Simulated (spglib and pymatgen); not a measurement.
Cs2Hg3S4: orthorhombic, a = 6.3454 Å, b = 11.7857 Å, c = 14.5744 Å, α = 90.00°, β = 90.00°, γ = 90.00°.

Problem. Compute d for (231) and (-2 3 0) and their interplanar angle.

Solution. d(231) = 2.434 Å, d(-2 3 0) = 2.468 Å, angle between normals 102.0°; both lie in the zone [-3 -2 12].

Problem. Compute d for (2 1 -2) and (-2 3 3) and their interplanar angle.

Solution. d(2 1 -2) = 2.824 Å, d(-2 3 3) = 2.201 Å, angle between normals 131.2°; both lie in the zone [9 -2 8].

Problem. Give the spacings of the planes (1 -2 3) and (-1 3 2) and the angle between them.

Solution. d(1 -2 3) = 3.227 Å, d(-1 3 2) = 3.036 Å, angle between normals 112.9°; both lie in the zone [-13 -5 1].

Structure: Materials Project mp-1105419, relaxed with DFT. Analysis: spglib and pymatgen, 0.01 Å.
